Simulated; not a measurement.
# Te on Y(0001): change of the work function, part 2 of 2

Wanted: Δφ(θ) for Te/Y(0001), starting from the hcp site.

Plane-wave DFT, PBE, built-in PAW.

So far, work function, upper face (eV): step 2 (the clean slab) 3.35; step 3 (37 atoms, coverage 0.111 ML, cell 3x3) 3.72; step 4 (17 atoms, coverage 0.25 ML, cell 2x2) 4.11.

### 5. The covered slab, k-mesh 5×5×1, coverage 0.5 ML

System of this step: Te/Y(0001). The cell holds 18 atoms: 16 Y and 2 Te. Cell: a = 7.300 Å, b = 7.300 Å, c = 29.256 Å, α = 90.0°, β = 90.0°, γ = 60.0°. Vacuum lies along c.

input.yaml

```yaml
crystal:
  lattice:
    - [7.3, 0.0, 0.0]
    - [3.65, 6.3219854476, 0.0]
    - [0.0, 0.0, 29.2557153548]
  atoms:
    - { symbol: "Y", position: [0.3333333333, 0.3333333333, 0.3076321974] }
    - { symbol: "Y", position: [0.0, 0.0, 0.4056327065] }
    - { symbol: "Y", position: [0.3333333333, 0.3333333333, 0.5045395522] }
    - { symbol: "Y", position: [0.0, 0.0, 0.5992569962] }
    - { symbol: "Y", position: [0.3333333333, 0.8333333333, 0.3076321974] }
    - { symbol: "Y", position: [0.0, 0.5, 0.4056327065] }
    - { symbol: "Y", position: [0.3333333333, 0.8333333333, 0.5045395522] }
    - { symbol: "Y", position: [0.0, 0.5, 0.5992569962] }
    - { symbol: "Y", position: [0.8333333333, 0.3333333333, 0.3076321974] }
    - { symbol: "Y", position: [0.5, 0.0, 0.4056327065] }
    - { symbol: "Y", position: [0.8333333333, 0.3333333333, 0.5045395522] }
    - { symbol: "Y", position: [0.5, 0.0, 0.5992569962] }
    - { symbol: "Y", position: [0.8333333333, 0.8333333333, 0.3076321974] }
    - { symbol: "Y", position: [0.5, 0.5, 0.4056327065] }
    - { symbol: "Y", position: [0.8333333333, 0.8333333333, 0.5045395522] }
    - { symbol: "Y", position: [0.5, 0.5, 0.5992569962] }
    - { symbol: Te, position: [0.3333333333, 0.3333333333, 0.6923678026] }
    - { symbol: Te, position: [0.8333333333, 0.3333333333, 0.6923678026] }
kpoints:
  mp_grid: { grid: [5, 5, 1] }
hamiltonian:
  xc: pbe
scf:
  occupations: { method: fermi_dirac, width: 0.1 }
  convergence: { dr2_threshold: 1.0e-08 }
efield:
  axis: 3
  dipole_correction: true
  ramp_position: 0.97
  ramp_width: 0.06
relax:
  f_tol: 0.02
  max_steps: 60
  constraints: [{ sites: [0, 1, 4, 5, 8, 9, 12, 13] }]
output:
  bader: true
  dos: { projected: true, e_range: [-8, 4] }
  write_potential: true
  write_density: true
  volumetric_format: npy
```

The run is started by

```
dft run input.yaml --threads 4 --pin off --max-ram 12288MiB --backend cpu --events-out ev --progress --plain --runs-dir out
```

Run time: 5.6 min. Hardware: 4 threads of Arm Neoverse V1, shared host; peak memory 4 GiB; 22 min of CPU time.

The steps of the relaxation:

```tsv
step	energy less that of the first step (eV)	largest force component (eV/Å)
1	0.0000	1.5361
2	-0.7930	0.9304
3	-1.0062	0.1752
4	-1.0267	0.0465
5	-1.0277	0.0049
```

Forces are held to the 4 operations that the run works with; a distortion that breaks them can't arise in this run.

The atoms that moved most (Å):

```tsv
atom	dx	dy	dz	length
Te18	0.000	-0.003	-0.432	0.432
Te17	0.000	-0.003	-0.432	0.432
Y4	0.000	0.084	0.056	0.101
Y12	0.000	0.084	0.056	0.101
Y11	0.000	-0.013	-0.071	0.072
Y3	0.000	-0.013	-0.071	0.072
Y8	0.000	-0.030	0.062	0.069
Y16	0.000	-0.030	0.062	0.069
```

Final coordinates:

```
Y Te
1.0
     7.30000    0.00000    0.00000
     3.65000    6.32199    0.00000
     0.00000    0.00000   29.25572
Y Te
16 2
Direct
  0.33333 0.33333 0.30763
  0.00000 0.00000 0.40563
  0.33439 0.33121 0.50211
  0.99333 0.01333 0.60118
  0.33333 0.83333 0.30763
  0.00000 0.50000 0.40563
  0.33328 0.83345 0.50581
  0.00240 0.49520 0.60137
  0.83333 0.33333 0.30763
  0.50000 0.00000 0.40563
  0.83439 0.33121 0.50211
  0.49333 0.01333 0.60118
  0.83333 0.83333 0.30763
  0.50000 0.50000 0.40563
  0.83328 0.83345 0.50581
  0.50240 0.49520 0.60137
  0.33357 0.33287 0.67761
  0.83357 0.33287 0.67761
```

The density of states has structure finer than the step of the table below, so its rows give means over 0.2 eV, whole bins alone (the curve runs from -8 to 0.93 eV). Peaks (eV: height): -1.62: 43.6, -0.45: 36.3, -0.33: 35.3, -0.09: 56.9, 0.12: 56.5, 0.33: 42.5, 0.51: 35.9.

Table of density of states by energy, zero at the Fermi level; means over each step:

```tsv
energy (eV)	density of states (states/eV a cell)
-4.6	0
-4.4	0.217
-4.2	1.51
-4.0	1.52
-3.8	2.07
-3.6	6.17
-3.4	6.15
-3.2	7.94
-3.0	4.47
-2.8	9.90
-2.6	11.6
-2.4	10.00
-2.2	15.9
-2.0	12.5
-1.8	8.01
-1.6	22.4
-1.4	12.0
-1.2	17.2
-1.0	18.8
-0.8	17.1
-0.6	19.7
-0.4	30.8
-0.2	20.9
0.0	38.9
0.2	29.1
0.4	27.3
0.6	21.0
0.8	22.8
```

The relaxation took 5 steps and lowered the energy by 1.0 eV; the largest force on the free atoms ends at 0.0049 eV/Å.

The covered face has 4.72 eV, +1.37 eV against the clean one; the bare back face has moved by +0.00 eV, a measure of how thin the slab is.

### 6. The covered slab, k-mesh 10×10×1, coverage 1 ML

System of this step: Te/Y(0001). The cell holds 5 atoms: 4 Y and 1 Te. Its edges and angles: a = 3.650 Å, b = 3.650 Å, c = 29.256 Å, α = 90.0°, β = 90.0°, γ = 60.0°. Vacuum lies along c.

input.yaml, the sections that differ from step 5:

```yaml
crystal:
  lattice:
    - [3.65, 0.0, 0.0]
    - [1.825, 3.1609927238, 0.0]
    - [0.0, 0.0, 29.2557153548]
  atoms:
    - { symbol: "Y", position: [0.6666666667, 0.6666666667, 0.3076321974] }
    - { symbol: "Y", position: [0.0, 0.0, 0.4056327065] }
    - { symbol: "Y", position: [0.6666666667, 0.6666666667, 0.5045395522] }
    - { symbol: "Y", position: [0.0, 0.0, 0.5992569962] }
    - { symbol: Te, position: [0.6666666667, 0.6666666667, 0.6923678026] }
kpoints:
  mp_grid: { grid: [10, 10, 1] }
relax:
  f_tol: 0.02
  max_steps: 60
  constraints: [{ sites: [0, 1] }]
output:
  bader: true
  write_potential: true
  write_density: true
  volumetric_format: npy
# hamiltonian, scf, efield: as in step 5
```

Run time: 26 s. Hardware: 4 threads; peak memory 0.66 GiB; 100 s of CPU time.

Step by step:

```tsv
step	energy less that of the first step (eV)	largest force component (eV/Å)
1	0.0000	1.2985
2	-0.3001	0.3244
3	-0.3108	0.2125
4	-0.3169	0.0182
```

The run keeps the 6 symmetry operations that it works with, so distortions that break them were not tested.

The atoms that moved most (Å):

```tsv
atom	dx	dy	dz	length
Te5	0.000	0.000	-0.326	0.326
Y4	0.000	0.000	0.143	0.143
Y3	0.000	0.000	-0.053	0.053
```

Final coordinates:

```xyz
5
Lattice="3.6500 0.0000 0.0000 1.8250 3.1610 0.0000 0.0000 0.0000 29.2557" Properties=species:S:1:pos:R:3
Y     3.6500    2.1073    9.0000
Y     0.0000    0.0000   11.8671
Y     3.6500    2.1073   14.7082
Y     0.0000    0.0000   17.6744
Te    3.6500    2.1073   19.9294
```

Running mean over 2.867 Å of the planar mean; the ramp of the sawtooth is left out. Table of electron's electrostatic potential energy less the Fermi level by z:

z (Å), electron's electrostatic potential energy less the Fermi level (eV) and a bar from the least value:
```
      3.5       3.37 ##########################
      4.0       3.36 ##########################
      4.5       3.35 ##########################
      5.0       3.32 ##########################
      5.5       3.24 #########################
      6.0       3.02 #########################
      6.5       2.49 #######################
      7.0       1.14 ####################
      7.5      -1.41 #############
      8.0      -4.09 ######
      8.5      -5.55 ##
      9.0      -5.85 #
      9.5      -5.74 ##
     10.0      -5.59 ##
     10.5      -5.48 ##
     11.0      -5.44 ##
     11.5      -5.45 ##
     12.0      -5.49 ##
     12.5      -5.56 ##
     13.0      -5.65 ##
     13.5      -5.67 ##
     14.0      -5.62 ##
     14.5      -5.54 ##
     15.0      -5.45 ##
     15.5      -5.24 ###
     16.0      -5.02 ###
     16.5      -5.10 ###
     17.0      -5.40 ##
     17.5      -5.71 ##
     18.0      -6.33 
     18.5      -5.92 #
     19.0      -4.19 ######
     19.5      -2.24 ###########
     20.0      -0.59 ###############
     20.5       0.49 ##################
     21.0       1.82 ######################
     21.5       2.68 ########################
     22.0       3.78 ###########################
     22.5       4.67 #############################
     23.0       4.91 ##############################
     23.5       4.96 ##############################
     24.0       4.98 ##############################
     24.5       4.98 ##############################
     25.0       4.98 ##############################
     25.5       4.98 ##############################
     26.0       4.98 ##############################
```

The relaxation took 4 steps and lowered the energy by 0.32 eV; the largest force on the free atoms ends at 0.018 eV/Å.

The covered face has 4.98 eV, +1.63 eV against the clean one; the bare back face has moved by +0.00 eV, a measure of how thin the slab is.

### 7. Work function against coverage

This step: plane-wave DFT, PBE, built-in PAW; work function against coverage.

The runs are now put side by side.

Numbers from this step:

```yaml
work_function_of_the_clean_face: 3.352 eV
largest_change_of_the_work_function: 1.631 eV
```

Work function of the covered face against coverage:

```tsv
coverage (adsorbates/nm²)	work function of the covered face (eV)
0.00	3.35
0.96	3.72
2.17	4.11
4.33	4.72
8.67	4.98
```

The dipole per adsorbate comes from the change of the cell's dipole. Coverage, by row:

```tsv
coverage (1/nm²)	coverage (ML)	work function (eV)	change (eV)	dipole per adsorbate, positive end outwards (debye)	mean height of the added atoms over the highest substrate atom (Å)
0.9629	0.1111	3.717	0.3644	-1.001	2.231
2.167	0.25	4.107	0.7546	-0.922	2.23
4.334	0.5	4.722	1.369	-0.837	2.23
8.667	1	4.983	1.631	-0.499	2.255
```

### 8. The slab at 0.25 ML, atoms frozen

This step: plane-wave DFT, PBE, built-in PAW.

System of this step: Te/Y(0001). The cell holds 17 atoms: 16 Y and 1 Te. Its edges and angles: a = 7.300 Å, b = 7.300 Å, c = 29.256 Å, α = 90.0°, β = 90.0°, γ = 60.0°. Vacuum lies along c.

To see where the charge goes, the covered slab, the bare substrate and the adsorbate layer are each run at the same frozen positions and on the same grid.

input.yaml

```yaml
crystal:
  lattice:
    - [7.3, 0.0, 0.0]
    - [3.65, 6.3219854476, 0.0]
    - [0.0, 0.0, 29.2557153548]
  atoms:
    - { symbol: "Y", position: [0.3333333333, 0.3333333333, 0.3076321974] }
    - { symbol: "Y", position: [0.0, 0.0, 0.4056327065] }
    - { symbol: "Y", position: [0.3333333333, 0.3333333333, 0.5022194907] }
    - { symbol: "Y", position: [0.0, 0.0, 0.5999265686] }
    - { symbol: "Y", position: [0.3333333333, 0.8333333333, 0.3076321974] }
    - { symbol: "Y", position: [0.0, 0.5, 0.4056327065] }
    - { symbol: "Y", position: [0.3317508598, 0.8341245701, 0.5052589888] }
    - { symbol: "Y", position: [0.0057831653, 0.4971084173, 0.6000721342] }
    - { symbol: "Y", position: [0.8333333333, 0.3333333333, 0.3076321974] }
    - { symbol: "Y", position: [0.5, 0.0, 0.4056327065] }
    - { symbol: "Y", position: [0.8341245701, 0.3317508598, 0.5052589888] }
    - { symbol: "Y", position: [0.4971084173, 0.0057831653, 0.6000721342] }
    - { symbol: "Y", position: [0.8333333333, 0.8333333333, 0.3076321974] }
    - { symbol: "Y", position: [0.5, 0.5, 0.4056327065] }
    - { symbol: "Y", position: [0.8341245701, 0.8341245701, 0.5052589888] }
    - { symbol: "Y", position: [0.4971084173, 0.4971084173, 0.6000721342] }
    - { symbol: Te, position: [0.3333333333, 0.3333333333, 0.6763048738] }
kpoints:
  mp_grid: { grid: [5, 5, 1] }
hamiltonian:
  xc: pbe
scf:
  occupations: { method: fermi_dirac, width: 0.1 }
  convergence: { dr2_threshold: 1.0e-08 }
efield:
  axis: 3
  dipole_correction: true
  ramp_position: 0.97
  ramp_width: 0.06
output:
  write_potential: true
  write_density: true
  volumetric_format: npy
```

Run time: 39 s. Hardware: 4 threads; peak memory 3.2 GiB; 2.6 min of CPU time.

Numbers from this step:

| Quantity | Value |
| --- | --- |
| energy at zero smearing | -68555.8234 eV |
| work function, upper face | 4.107 eV |
| dipole along the normal | -0.1886 e·Å |
| step between the vacuum levels | 0.7395 eV |

The work function of the upper face is 4.11 eV.

### 9. The substrate of the 0.25 ML cell alone

System of this step: Te/Y(0001), substrate alone, atoms held. The cell holds 16 atoms: 16 Y. Cell: a = 7.300 Å, b = 7.300 Å, c = 29.256 Å, α = 90.0°, β = 90.0°, γ = 60.0°. Vacuum lies along c.

The second part, atoms unmoved.

input.yaml: that of step 8 with these lines changed.

```diff
@@ -22,3 +22,2 @@
     - { symbol: "Y", position: [0.4971084173, 0.4971084173, 0.6000721342] }
-    - { symbol: Te, position: [0.3333333333, 0.3333333333, 0.6763048738] }
 kpoints:
```

Elapsed: 34 s, on 4 threads; peak memory 2.9 GiB; 2.2 min of CPU time.

Numbers from this step:

```
energy at zero smearing   : -61572.8841 eV
work function, upper face : 3.353 eV
dipole along the normal   : 0.003467 e·Å
```

The work function of the upper face is 3.35 eV.

### 10. The adsorbate layer of the 0.25 ML cell alone

System of this step: Te/Y(0001), adsorbate layer alone, atoms held. The cell holds 1 atom: 1 Te. Its edges and angles: a = 7.300 Å, b = 7.300 Å, c = 29.256 Å, α = 90.0°, β = 90.0°, γ = 60.0°. Vacuum lies along c.

The third part; a free layer of atoms may carry a moment, so spin is on.

input.yaml, the sections that differ from step 9:

```yaml
crystal:
  lattice:
    - [7.3, 0.0, 0.0]
    - [3.65, 6.3219854476, 0.0]
    - [0.0, 0.0, 29.2557153548]
  atoms:
    - { symbol: Te, position: [0.3333333333, 0.3333333333, 0.6763048738], spin: 1.0 }
magnetization:
  spin_polarized: true
# kpoints, hamiltonian, scf, efield, output: as in step 9
```

Run time: 18 s. Hardware: 4 threads; peak memory 1.3 GiB.

This step gave:

```
energy at zero smearing   : -6977.5555 eV
total moment              : 2.000 μB
site moments              : 1.991 μB
work function, upper face : 5.272 eV
dipole along the normal   : -4.67e-6 e·Å
```

Site moment by atom:

```tsv
atom	site moment (μB)
Te1	1.99
```

The free layer carries a moment of 2.0 μB a cell.

### 11. Density difference at 0.25 ML

This step: plane-wave DFT, PBE, built-in PAW; density difference on adsorption.

The densities of the parts are taken from that of the whole and averaged over planes; the first moment of what is left gives the step in the potential.

This step gave:

| Quantity | Value |
| --- | --- |
| largest charge moved | -0.002262 e/Å² |
| potential step from the moved charge | 0.7530 eV |

The electron density difference oscillates, so the rows of the table below give means over windows of 1 Å about each position, cut where the curve ends. Its maxima inside the range that stand out by 2 % of the span (Å: e/Å³): 12.0: 1.5e-4, 14.6: 2.4e-4, 17.6: 0.00302, 18.9: 0.00200, 20.5: 0.00133. Its minima: 12.9: -2.6e-4, 16.5: -0.00156, 18.1: -0.00476, 19.9: 1.0e-4.

Planar mean, whole system less its parts. The electron density difference by z; means over each step:

z (Å), electron density difference (e/Å³) and a bar from the least value:
```
        5    0.00000 ##################
        6    0.00000 ##################
        7    0.00000 ##################
        8    0.00000 ##################
        9   -0.00005 ##################
       10    0.00008 ###################
       11    0.00000 ##################
       12    0.00006 ###################
       13   -0.00016 #################
       14    0.00018 ####################
       15    0.00006 ###################
       16   -0.00092 #########
       17    0.00037 ######################
       18   -0.00179 
       19    0.00113 ##############################
       20    0.00057 ########################
       21    0.00053 ########################
       22   -0.00005 ##################
       23   -0.00001 ##################
       24    0.00000 ##################
       25    0.00000 ##################
```

The electrons moved below z oscillates, so the rows of the table below give means over windows of 1 Å about each position, cut where the curve ends. Its maxima inside the range that stand out by 2 % of the span (Å: e/Å²): 12.3: 1.1e-4, 15.1: 2.1e-4, 17.7: 1.7e-4, 21.4: 6.7e-5. Its minima: 9.2: -4.8e-5, 13.3: -7.3e-5, 17.0: -0.00124, 18.6: -0.00226.

Planar mean, whole system less its parts. Table of electrons moved below z by z; means over each step:

```tsv
z (Å)	electrons moved below z (e/Å²)
4	3.5e-8
5	2.7e-7
6	1.3e-6
7	3.6e-6
8	3.6e-6
9	-2.5e-5
10	7.4e-6
11	3.7e-5
12	7.6e-5
13	-1.8e-5
14	2.4e-5
15	1.8e-4
16	-2.3e-4
17	-9.6e-4
18	-9.2e-4
19	-0.00159
20	-7.6e-4
21	-3.6e-5
22	3.7e-5
23	7.0e-6
24	1.0e-6
25	1.7e-7
```

### 12. The same run with other settings

This step: plane-wave DFT, PBE, built-in PAW.

System of this step: Te/Y(0001). The cell holds 5 atoms: 4 Y and 1 Te. Cell: a = 3.650 Å, b = 3.650 Å, c = 29.256 Å, α = 90.0°, β = 90.0°, γ = 60.0°. Vacuum lies along c.

An input spoilt on purpose, to show how the run answers: it repeats the earlier run at 1 ML with efield.amplitude to 0 and efield.dipole_correction from true to false, and scf.max_iter set to 50.

input.yaml

```yaml
crystal:
  lattice:
    - [3.65, 0.0, 0.0]
    - [1.825, 3.1609927238, 0.0]
    - [0.0, 0.0, 29.2557153548]
  atoms:
    - { symbol: "Y", position: [0.6666666667, 0.6666666667, 0.3076321974] }
    - { symbol: "Y", position: [0.0, 0.0, 0.4056327065] }
    - { symbol: "Y", position: [0.6666666667, 0.6666666667, 0.5045395522] }
    - { symbol: "Y", position: [0.0, 0.0, 0.5992569962] }
    - { symbol: Te, position: [0.6666666667, 0.6666666667, 0.6923678026] }
kpoints:
  mp_grid: { grid: [10, 10, 1] }
hamiltonian:
  xc: pbe
scf:
  occupations: { method: fermi_dirac, width: 0.1 }
  convergence: { dr2_threshold: 1.0e-08 }
  max_iter: 50
efield:
  axis: 3
  dipole_correction: false
  ramp_position: 0.97
  ramp_width: 0.06
  amplitude: 0
relax:
  f_tol: 0.02
  max_steps: 60
  constraints: [{ sites: [0, 1] }]
output:
  bader: true
  write_potential: true
  write_density: true
  volumetric_format: npy
```

It took 0.03 s on 4 threads; peak memory 0.031 GiB.

The run ended with an error.

The program's message: “Error: invalid value for `efield.amplitude`: is zero with dipole_correction: false — the section would apply nothing; set a non-zero amplitude, enable dipole_correction, or remove the block”

The fault put into the input: a field block that applies nothing.

### 13. A changed input

System of this step: Y(0001). The cell holds 4 atoms: 4 Y. Cell: a = 3.650 Å, b = 3.650 Å, c = 26.601 Å, α = 90.0°, β = 90.0°, γ = 60.0°. Vacuum lies along c.

Another changed input: it repeats the earlier run at 0 ML with basis.ecutwfc to 300 eV.

input.yaml

```yaml
crystal:
  lattice:
    - [3.65, 0.0, 0.0]
    - [1.825, 3.1609927238, 0.0]
    - [0.0, 0.0, 26.601225]
  atoms:
    - { symbol: "Y", position: [0.6666666667, 0.6666666667, 0.3383302837] }
    - { symbol: "Y", position: [0.0, 0.0, 0.4461100946] }
    - { symbol: "Y", position: [0.6666666667, 0.6666666667, 0.5538899054] }
    - { symbol: "Y", position: [0.0, 0.0, 0.6616697163] }
kpoints:
  mp_grid: { grid: [10, 10, 1] }
hamiltonian:
  xc: pbe
scf:
  occupations: { method: fermi_dirac, width: 0.1 }
  convergence: { dr2_threshold: 1.0e-08 }
efield:
  axis: 3
  dipole_correction: true
  ramp_position: 0.97
  ramp_width: 0.06
relax:
  f_tol: 0.02
  max_steps: 60
  constraints: [{ sites: [0, 1] }]
output:
  write_potential: true
  write_density: true
  volumetric_format: npy
basis:
  ecutwfc: "300 eV"
```

Elapsed: 5 s, on 4 threads; peak memory 0.47 GiB; 19 s of CPU time.

```tsv
quantity	this run	earlier run	difference
work function, upper face (eV)	3.353	3.352	9.2e-5
dipole along the normal (e·Å)	8.63e-4	8.53e-4	1.0e-5
```

Nothing in the table moves by 0.01 in its unit (for the dipole 0.5 % and 5e-5 e·Å).

The change did no harm here.

### 14. Outcome

- work function of the clean face: 3.35 eV
- work function at 0.11 ML: 3.72 eV
- work function at 0.25 ML: 4.11 eV
- work function at 0.5 ML: 4.72 eV
- work function at 1 ML: 4.98 eV
- dipole per adsorbate at 0.11 ML, positive end outwards: -1.00 D
- step of the potential from the moved charge at 0.25 ML, upper less lower side, atoms held: 0.753 eV

In words: Te raises the work function of Y(0001) at the lowest coverage, by 0.36 eV: the adsorbate layer has its negative end outwards. The dipole per adsorbate falls from 1.00 to 0.50 D as the layer fills. Neighbouring dipoles depolarise each other, and heights and bonding change with coverage too. The slab has 4 layers, at the tabulated experimental lattice constant, one starting site was run, and quantum-size effects of a slab this thin can reach one or two tenths of an eV.

[Logs are printed without paths, hosts, clocks, repeated set-up lines and the standing remarks that a program may print on its own settings, such as how far it seeks lower states.]

[Hosts, paths, dates, database ids (printed as entryN), source tags and the programs' standing remarks are cut or masked in the printed files.]

[Maps of the electrostatic potential energy from the program leave out the sawtooth potential of an applied field or a dipole correction, so their vacuum need not be flat; planar profiles and work functions include it.]

[The density of states shown here was stored with 400 of the rows of the run's finer table, so its peaks can read low, often by over a quarter, or be missed, and its means over a window can be off by a tenth or more.]
